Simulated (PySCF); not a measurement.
Gas-phase reaction: 3 CH3SH + 3 H + C3H3 (propargyl) ⇌ 3 (CH3)2S

Method: PySCF energies plus ideal-gas RRHO corrections (1 bar). † marks an energy on the PBE0/def2-TZVP geometry and frequencies; other levels use their own. CCSD(T) freezes the core. 6-31G* has spherical d functions here. Open shells (unrestricted): H (multiplicity 2), C3H3 (propargyl) (multiplicity 2); the rest are closed-shell singlets. B3LYP is the form with VWN-RPA correlation. CCSD(T) isn't extrapolated to the basis-set limit; its ΔH°(298 K) is -996.0 kJ in def2-SVP and -1038.2 kJ in def2-TZVPP. The harmonic model lacks anharmonicity and excited electronic states, which grow with temperature; levels with a mode under 35 cm⁻¹ are left out. Internal rotation in CH3SH, (CH3)2S is treated as a harmonic vibration of one conformer, which makes the entropy rough. Warning, large T1 diagnostic: C3H3 (propargyl) (CCSD(T)/def2-TZVPP†). Warning, spin contamination: C3H3 (propargyl) (CCSD(T)/def2-TZVPP†).

```tsv
level	ΔE electronic, kJ	ΔH°(298 K), kJ	ΔS°(298 K), J/K	ΔG°(2500 K), kJ
B3LYP/6-31G*	-1169	-1062	-508	297
B3LYP/def2-TZVP†	-1116	-1013	-508	342
CCSD(T)/def2-TZVPP†	-1141	-1038	-508	317
PBE/def2-TZVP†	-1118	-1015	-508	341
PBE0/def2-SVP†	-1137	-1034	-508	322
```
ΔH° is lowest at B3LYP/6-31G* and highest at B3LYP/def2-TZVP†. No reference value is set beside these.
